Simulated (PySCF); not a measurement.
Gas-phase reaction: Si + 2 C2H4 = H2CSiH2 + C3H4 (allene)

Energies from PySCF (xtb for GFN2), thermal terms from the rigid-rotor harmonic-oscillator model, ideal gas at 1 bar. † marks an energy on the PBE0/def2-TZVP geometry and frequencies; other levels use their own. MP2 and CCSD(T) freeze the core. Open shells (unrestricted): Si (multiplicity 3, electronic degeneracy 9); the rest are closed-shell singlets. GFN2 has no spin-polarisation term. Spin-orbit splitting is ignored; it lowers the true energy and changes the entropy of Si. H2CSiH2: computed as isolated molecules; such fragments, hydroxides, amides, oligomers or adducts are transient or little studied in the gas. MP2 isn't extrapolated to the basis-set limit; its ΔH°(298 K) is -144.6 kJ in def2-SVP and -174.0 kJ in def2-TZVPP. CCSD(T) isn't extrapolated to the basis-set limit; its ΔH°(298 K) is -134.3 kJ in def2-SVP and -162.2 kJ in def2-TZVPP. The harmonic model lacks anharmonicity and excited electronic states, which grow with temperature; levels with a mode under 35 cm⁻¹ are left out.

```
level                ΔE electronic, kJ  ΔH°(298 K), kJ  ΔS°(298 K), J/K  ΔG°(2500 K), kJ
-------------------  -----------------  --------------  ---------------  ---------------
CCSD(T)/def2-TZVPP†               -141            -162             -119               95
GFN2-xTB                          -258            -281             -112              -49
HF/def2-TZVP†                      -31             -52             -119              205
MP2/def2-SVP†                     -124            -145             -119              112
MP2/def2-TZVPP†                   -153            -174             -119               83
PBE/def2-SVP                      -175            -196             -117               56
PBE/def2-TZVP†                    -177            -198             -119               59
PBE0/def2-QZVP†                   -159            -180             -119               77
PBE0/def2-TZVP                    -159            -180             -119               77
ωB97M-V/def2-TZVP†                -165            -185             -119               72
```
ΔH° is lowest at GFN2-xTB and highest at HF/def2-TZVP†. No reference value is set beside these.
